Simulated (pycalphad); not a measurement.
An equivalent pycalphad script:

```python
from pycalphad import Database, equilibrium, calculate, variables as v
import numpy as np
db = Database('COST507.tdb')
comps = ['ZN', 'SN', 'VA']
phases = ['BCT_A5', 'HCP_ZN', 'LIQUID']
eq = equilibrium(db, comps, phases, {v.X('SN'): 0.004, v.T: np.arange(850, 299, -20), v.P: 101325, v.N: 1}, output=['HM', 'SM'])
```

Computed with pycalphad from the COST 507 light-alloy database (1999), at 1 atm. These are 1990s assessments: newer ones move some temperatures and phases. Amounts are mole fractions of atoms.

Results at three of the temperatures:

```
T = 810.00 K, P = 101325 Pa, N = 1 mol of atoms
G = -43125 J/mol, H = 21873 J/mol, S = 80.24 J/(mol K)  (SER reference)
chemical potentials (J/mol): Zn -42968, Sn -82144
phase             fraction      x(Zn)      x(Sn)
LIQUID              1.0000     0.9960     0.0040
```

```
T = 790.00 K, P = 101325 Pa, N = 1 mol of atoms
G = -41528 J/mol, H = 21246 J/mol, S = 79.46 J/(mol K)  (SER reference)
chemical potentials (J/mol): Zn -41377, Sn -79122
phase             fraction      x(Zn)      x(Sn)
LIQUID              1.0000     0.9960     0.0040
```

```
T = 390.00 K, P = 101325 Pa, N = 1 mol of atoms
G = -16581 J/mol, H = 2371 J/mol, S = 48.60 J/(mol K)  (SER reference)
chemical potentials (J/mol): Zn -16566, Sn -20325
phase             fraction      x(Zn)      x(Sn)
HCP_ZN              0.9961     0.9999   6.46e-05
BCT_A5              0.0039     0.0035     0.9965
```

Changes of the phase set, refined by bisection:

```json
[
 {"T (K)": "690.7", "phases above": "liquid", "phases below": "hcp (Zn) + liquid"},
 {"T (K)": "471.7", "phases above": "hcp (Zn) + liquid", "phases below": "bct (Sn) + hcp (Zn)"}
]
```

HCP_ZN is hcp (Zn); BCT_A5 is bct (Sn).
